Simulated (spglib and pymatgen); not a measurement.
This cell was written in a non-standard basis with a shifted origin.

```xyz
40
Lattice="-9.0455 1.0187 8.7351 9.1294 16.7124 -10.7159 -6.2603 -9.5466 -5.3695" Properties=species:S:1:pos:R:3 pbc="T T T"
I      0.4663    16.4294    -3.2690
I     -3.1896     1.0134    -0.7208
I      0.5959     3.1242    -1.7519
I     -7.3500    -1.0450     0.1041
I     -6.4952     0.8348    -3.9450
I     -8.0226     1.6736     3.4959
I     -1.8479     9.0181    -9.3653
I     -6.3712     5.1162    -4.3059
I     -3.3129    10.0980    -1.9080
I     -3.8622     3.7321     2.6710
I     -2.7626    -1.4558    -4.2081
I     -2.0302     0.2374    -8.3621
I     -3.3081     5.5326    -1.1925
I      5.2203    16.0911    -7.4170
I      0.5870    12.0572    -2.8029
I      1.2253    13.8668    -6.7483
I      2.0264    11.4023   -10.1776
I      1.2302     9.3015    -6.0329
I     -1.9719     4.7367    -9.0045
I      0.5173     7.8278    -2.0629
I      5.1743    11.6464    -7.1151
I     -2.5491     2.9700    -4.6718
I      1.7884     6.7344    -9.5609
I     -2.6698     7.3422    -5.1379
I     -6.5784    -3.5303    -3.5121
I      5.8058    13.4455   -11.0664
I      2.7326     8.5968   -13.6833
I     -4.1092     7.9972     2.2368
I     -7.3031     3.3084    -0.5238
I    -10.8941    -3.3292     0.9177
I     -2.6001    11.5717    -5.8779
I      1.1569     4.9352    -5.6096
Sn     1.6421    14.1595    -4.1113
Sn     4.6837    11.3914    -9.7493
Sn    -8.4353     1.2983     0.8628
Sn     2.2790     6.9894    -6.9267
Sn   -12.0788    -5.3897     2.1808
Sn    -3.7249     5.2400    -3.8296
Sn    -2.7769     1.3888     1.9123
Sn    -5.3938    -1.4697    -4.7752
```

Determine the space group and list the independent atoms.

Cubic, point group m-3, Pearson symbol cP40; the primitive cell holds 40 atoms. Sites, in one of the equivalent choices of origin:

Space group Pa-3 (No. 205); a = b = c = 12.6159 Å, α = β = γ = 90.00°

| atom | site | symmetry | x | y | z |
|---|---|---|---|---|---|
| Sn | 8c | .3. | 0.1317 | 0.1317 | 0.1317 |
| I | 8c | .3. | 0.2546 | 0.2546 | 0.2546 |
| I | 24d | 1 | 0.0041 | 0.2552 | 0.0134 |

The structure is the DFT-relaxed one (GGA, GGA+U or r2SCAN) of Materials Project entry mp-23182. By spglib and pymatgen, symprec 0.01 Å.
